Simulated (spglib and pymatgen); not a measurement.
## Ba(P₂Pd)₂: one structure

A powder of Ba(P₂Pd)₂ is tetragonal.

Simulated powder pattern, Co Kα, λ = 1.79026 Å (kinematic, ideal powder, no thermal factors, no anomalous dispersion; the 18 strongest lines at most, above 1 %, up to 2θ = 90°):

| 2θ (°) | I/Imax (%) |
|---|---|
| 21.32 | 9.3 |
| 22.94 | 9.3 |
| 30.33 | 100 |
| 38.37 | 56 |
| 41.24 | 95 |
| 43.42 | 17 |
| 48.86 | 4.7 |
| 56.86 | 11 |
| 59.32 | 22 |
| 61.43 | 48 |
| 63.09 | 21 |
| 64.86 | 12 |
| 71.60 | 16 |
| 73.65 | 7.0 |
| 78.20 | 9.6 |
| 81.31 | 9.3 |
| 81.68 | 12 |
| 89.55 | 4.5 |

Q: Assign Miller indices and find the cell.

A: Centring I, a = 6.844 Å, b = 6.844 Å, c = 5.974 Å, α = 90.00°, β = 90.00°, γ = 90.00°. Lines: 21.32° (110), 22.94° (101), 30.33° (200), 38.37° (211), 41.24° (112), 43.42° (220), 48.86° (310), 56.86° (222), 59.32° (321), 61.43° (312), 63.09° (400), 64.86° (213), 71.60° (420), 73.65° (004), 78.20° (332), 81.31° (323), 81.68° (204), 89.55° (224). The structure behind the pattern has space group I4/mmm (No. 139); the lines alone need not fix it.

Coordinates from mp-28895 of the Materials Project (computed, not measured). Worked out with spglib and pymatgen to 0.01 Å.
